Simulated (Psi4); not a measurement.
Psi4 input (wB97X-D/6-31G*):

```
memory 1500 MB

molecule {
0 2
B     0.01974300    0.02974700   -1.71195300
Na   -0.01462400   -0.02203400    1.26806900
H     1.21694800    0.03048900   -1.78254700
H    -0.57698100    1.06745600   -1.78521600
H    -0.57782100   -1.00430400   -1.82122500
symmetry c1
no_reorient
no_com
}

set {
  basis 6-31G*
  reference uks
  scf_type pk
  dft_radial_points 99
  dft_spherical_points 590
  e_convergence 1e-8
  d_convergence 1e-7
  maxiter 150
}

e = energy('wb97x-d')
print_out(f'\nFINAL {e:.10f} DIPOLE {variable("CURRENT DIPOLE")[0]:.6f} {variable("CURRENT DIPOLE")[1]:.6f} {variable("CURRENT DIPOLE")[2]:.6f}\n')
```

Output:

```
   => Loading Basis Set <=

    Name: 6-31G*
    Role: ORBITAL
    Keyword: BASIS
    atoms 1   entry B          line    94 file 6-31gs.gbs
    atoms 2   entry NA         line   196 file 6-31gs.gbs
    atoms 3-5 entry H          line    44 file 6-31gs.gbs

   => WB97X-D: Empirical Dispersion <=

    Chai and Head-Gordon Dispersion Correction
    Chai, J.-D.; Head-Gordon, M. (2010), J. Chem. Phys., 132: 6615-6620

        s6 =       1.000000

         ---------------------------------------------------------
                                   SCF
               by Justin Turney, Rob Parrish, Andy Simmonett
                          and Daniel G. A. Smith
                              UKS Reference
         ---------------------------------------------------------

  ==> Geometry <==

    Molecular point group: c1
    Full point group: C1

    Geometry (in Angstrom), charge = 0, multiplicity = 2:

       Center              X                  Y                   Z               Mass
    ------------   -----------------  -----------------  -----------------  -----------------
         B            0.019743000000     0.029747000000    -1.711953000000    11.009305360000
         NA          -0.014624000000    -0.022034000000     1.268069000000    22.989769282000
         H            1.216948000000     0.030489000000    -1.782547000000     1.007825032230
         H           -0.576981000000     1.067456000000    -1.785216000000     1.007825032230
         H           -0.577821000000    -1.004304000000    -1.821225000000     1.007825032230

  Running in c1 symmetry.

  Rotational constants: A =      3.89584  B =      0.20764  C =      0.20764 [cm^-1]
  Rotational constants: A = 116794.34129  B =   6224.84117  C =   6224.84107 [MHz]
  Nuclear repulsion =   22.456755272952858

  Charge       = 0
  Multiplicity = 2
  Electrons    = 19
  Nalpha       = 10
  Nbeta        = 9

  ==> Algorithm <==

  SCF Algorithm Type is PK.
  DIIS enabled.
  MOM disabled.
  Fractional occupation disabled.
  Guess Type is SAD.
  Energy threshold   = 1.00e-08
  Density threshold  = 1.00e-07
  Integral threshold = 1.00e-12

  ==> Primary Basis <==

  Basis Set: 6-31G*
    Blend: 6-31G*
    Number of shells: 20
    Number of basis functions: 40
    Number of Cartesian functions: 40
    Spherical Harmonics?: false
    Max angular momentum: 2

  ==> DFT Potential <==

   => LibXC <=

    Version 7.1.2
    S. Lehtola, C. Steigemann, M. J. T. Oliveira, and M. A. L. Marques,  SoftwareX 7, 1–5 (2018) (10.1016/j.softx.2017.11.002)

   => Composite Functional: WB97X-D <=

    wB97X-D Hyb-GGA Exchange-Correlation Functional

    J.-D. Chai and M. Head-Gordon,  Phys. Chem. Chem. Phys. 10, 6615–6620 (2008) (10.1039/B810189B)

    Deriv               =              1
    GGA                 =           TRUE
    Meta                =          FALSE

    Exchange Hybrid     =           TRUE
    MP2 Hybrid          =          FALSE

   => Exchange-Correlation Functionals <=

    1.0000   wB97X-D range-separated functional

   => Exact (HF) Exchange <=

    0.7780            HF,LR [omega = 0.2000]
    0.2220               HF

   => LibXC Density Thresholds  <==

    XC_HYB_GGA_XC_WB97X_D:  1.00E-14

   => Molecular Quadrature <=

    Radial Scheme          =       TREUTLER
    Pruning Scheme         =           NONE
    Nuclear Scheme         =       TREUTLER

    Blocking Scheme        =         OCTREE
    BS radius alpha        =              1
    Pruning alpha          =              1
    Radial Points          =             99
    Spherical Points       =            590
    Total Points           =         279695
    Total Blocks           =           2114
    Max Points             =            256
    Max Functions          =             40
    Weights Tolerance      =       1.00E-15

  ==> Integral Setup <==

  Using in-core PK algorithm.
   Calculation information:
      Number of atoms:                   5
      Number of AO shells:              20
      Number of primitives:             54
      Number of atomic orbitals:        40
      Number of basis functions:        40

      Integral cutoff                 1.00e-12
      Number of threads:                 1

  Performing in-core PK
  Using 1009830 doubles for integral storage.
  We computed 21529 shell quartets total.
  Whereas there are 22155 unique shell quartets.

  Computing range-separated integrals for PK
  We computed 21529 wK shell quartets total.
  Whereas there are 22155 wK unique shell quartets.

  ==> DiskJK: Disk-Based J/K Matrices <==

    J tasked:                  Yes
    K tasked:                  Yes
    wK tasked:                 Yes
    Omega:               2.000E-01
    Schwarz Cutoff:          1E-12


  Cached 100.0% of DFT collocation blocks in 0.304 [GiB].

  Minimum eigenvalue in the overlap matrix is 8.6892891379E-03.
  Reciprocal condition number of the overlap matrix is 1.5300759957E-03.
    Using symmetric orthogonalization.

  ==> Pre-Iterations <==

  SCF Guess: Superposition of Atomic Densities via on-the-fly atomic UHF (no occupation information).

   -------------------------
    Irrep   Nso     Nmo
   -------------------------
     A         40      40
   -------------------------
    Total      40      40
   -------------------------

  ==> Iterations <==

                        Total Energy        Delta E     RMS |[F,P]|

   @UKS iter SAD:  -188.18542955829182   -1.88185e+02   0.00000e+00
   @UKS iter   1:  -188.75755755325113   -5.72128e-01   7.57901e-03 ADIIS/DIIS
   @UKS iter   2:  -188.82541767525055   -6.78601e-02   5.27096e-03 ADIIS/DIIS
   @UKS iter   3:  -188.85667334680957   -3.12557e-02   6.86630e-04 ADIIS/DIIS
   @UKS iter   4:  -188.85930306690221   -2.62972e-03   3.92827e-04 ADIIS/DIIS
   @UKS iter   5:  -188.86062999919938   -1.32693e-03   1.55379e-04 ADIIS/DIIS
   @UKS iter   6:  -188.86087629141895   -2.46292e-04   6.63983e-05 DIIS
   @UKS iter   7:  -188.86092207222561   -4.57808e-05   1.67909e-05 DIIS
   @UKS iter   8:  -188.86092551083877   -3.43861e-06   3.80398e-06 DIIS
   @UKS iter   9:  -188.86092568192396   -1.71085e-07   8.81783e-07 DIIS
   @UKS iter  10:  -188.86092568853471   -6.61075e-09   2.05159e-07 DIIS
   @UKS iter  11:  -188.86092568878414   -2.49429e-10   5.81025e-08 DIIS
  Energy and wave function converged.

  ==> Post-Iterations <==

   Electrons on quadrature grid:
      Nalpha   =   10.0000000032 ; deviation = 3.228e-09
      Nbeta    =    8.9999999103 ; deviation = -8.974e-08
      Ntotal   =   18.9999999135 ; deviation = -8.651e-08

   @Spin Contamination Metric:   9.399580210E-04
   @S^2 Expected:                7.500000000E-01
   @S^2 Observed:                7.509399580E-01
   @S   Expected:                5.000000000E-01
   @S   Observed:                5.000000000E-01

    Orbital Energies [Eh]
    ---------------------

    Alpha Occupied:

       1A    -38.651998     2A     -6.813731     3A     -2.365407
       4A     -1.283206     5A     -1.283206     6A     -1.282345
       7A     -0.564945     8A     -0.386586     9A     -0.386586
      10A     -0.194100

    Alpha Virtual:

      11A     -0.007218    12A      0.030078    13A      0.030078
      14A      0.073893    15A      0.109456    16A      0.169115
      17A      0.169115    18A      0.212459    19A      0.286385
      20A      0.286385    21A      0.316614    22A      0.402736
      23A      0.402736    24A      0.420944    25A      0.420944
      26A      0.445773    27A      0.553475    28A      0.562604
      29A      0.562604    30A      0.608978    31A      0.976570
      32A      1.053336    33A      1.053337    34A      1.118085
      35A      1.389696    36A      1.389696    37A      1.717933
      38A      1.902817    39A      1.902818    40A      3.631282

    Beta Occupied:

       1A    -38.651092     2A     -6.812237     3A     -2.364397
       4A     -1.282634     5A     -1.282634     6A     -1.281606
       7A     -0.551031     8A     -0.383908     9A     -0.383908

    Beta Virtual:

      10A      0.013747    11A      0.098219    12A      0.110454
      13A      0.110454    14A      0.124748    15A      0.185538
      16A      0.235530    17A      0.235531    18A      0.282061
      19A      0.294107    20A      0.294107    21A      0.338294
      22A      0.462252    23A      0.462253    24A      0.494575
      25A      0.499874    26A      0.499875    27A      0.576727
      28A      0.576727    29A      0.618047    30A      0.638260
      31A      0.995152    32A      1.055276    33A      1.055277
      34A      1.131494    35A      1.415517    36A      1.415517
      37A      1.749766    38A      1.906685    39A      1.906686
      40A      3.647126

    Final Occupation by Irrep:
              A
    DOCC [     9 ]
    SOCC [     1 ]
    NA   [    10 ]
    NB   [     9 ]

  @UKS Final Energy:  -188.86092568878414

   => Energetics <=

    Nuclear Repulsion Energy =             22.4567552729528579
    One-Electron Energy =                -307.0271769713492631
    Two-Electron Energy =                 109.4638676001180926
    DFT Exchange-Correlation Energy =     -13.7521950837067131
    Empirical Dispersion Energy =          -0.0021765067991535
    VV10 Nonlocal Energy =                  0.0000000000000000
    Total Energy =                       -188.8609256887841639

  UHF NO Occupations:
  HONO-2 :    8  A 1.9999534
  HONO-1 :    9  A 1.9996482
  HONO-0 :   10  A 1.0000000
  LUNO+0 :   11  A 0.0003518
  LUNO+1 :   12  A 0.0000466
  LUNO+2 :   13  A 0.0000466
  LUNO+3 :   14  A 0.0000113

Computation Completed

Properties will be evaluated at   0.000000,   0.000000,   0.000000 [a0]

Properties computed using the SCF density matrix

 Multipole Moments:

 ------------------------------------------------------------------------------------
     Multipole            Electronic (a.u.)      Nuclear  (a.u.)        Total (a.u.)
 ------------------------------------------------------------------------------------

 L = 1.  Multiply by 2.5417464519 to convert [e a0] to [Debye]
 Dipole X            :         -0.0218637           -0.0000057           -0.0218694
 Dipole Y            :         -0.0329544            0.0000038           -0.0329507
 Dipole Z            :          1.8962769            0.0000113            1.8962882
 Magnitude           :                                                    1.8967006

 ------------------------------------------------------------------------------------

FINAL -188.8609256888 DIPOLE -0.021869 -0.032951 1.896288

*** Psi4 exiting successfully. Buy a developer a beer!
```

The geometry given is a B3LYP-D3(BJ)/def2-TZVP minimum of the species of charge -1 and multiplicity 1, not of this state.
